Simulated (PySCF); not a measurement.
Gas-phase reaction: 4 Sb(CH₃)₃ ⇌ 4 SbH₃ + 3 C₄H₈ (trans-2-butene)

Method: PySCF energies (xtb for GFN2) plus ideal-gas RRHO corrections (1 bar). † marks an energy on the PBE0/def2-TZVP geometry and frequencies; other levels use their own. CCSD(T) freezes the core. All species are closed-shell singlets. B3LYP is the form with VWN-RPA correlation. Sb: scalar-relativistic def2 core potential, no spin-orbit coupling. CCSD(T) isn't extrapolated to the basis-set limit. The harmonic model lacks anharmonicity and excited electronic states, which grow with temperature; levels with a mode under 35 cm⁻¹ are left out. Internal rotation in C₄H₈ (trans-2-butene) is treated as a harmonic vibration of one conformer, which makes the entropy rough. Soft modes under 120 cm⁻¹ make the harmonic entropy rough for Sb(CH₃)₃.

ΔH° and ΔS° at 298 K: B3LYP/def2-TZVP† 307 kJ, 376 J/K; CCSD(T)/def2-SVP† 226 kJ, 376 J/K; GFN2-xTB 178 kJ, 365 J/K.

With the heat capacities included, give log10 K (1 bar) at 600, 1200, 1400, 1600, 2000 K from B3LYP/def2-TZVP†, CCSD(T)/def2-SVP†, GFN2-xTB.


```tsv
T (K)	B3LYP/def2-TZVP†	CCSD(T)/def2-SVP†	GFN2-xTB
600	-7.6	-0.6	3.1
1200	4.7	8.2	10.1
1400	6.4	9.4	11.0
1600	7.6	10.3	11.7
2000	9.3	11.4	12.7
```
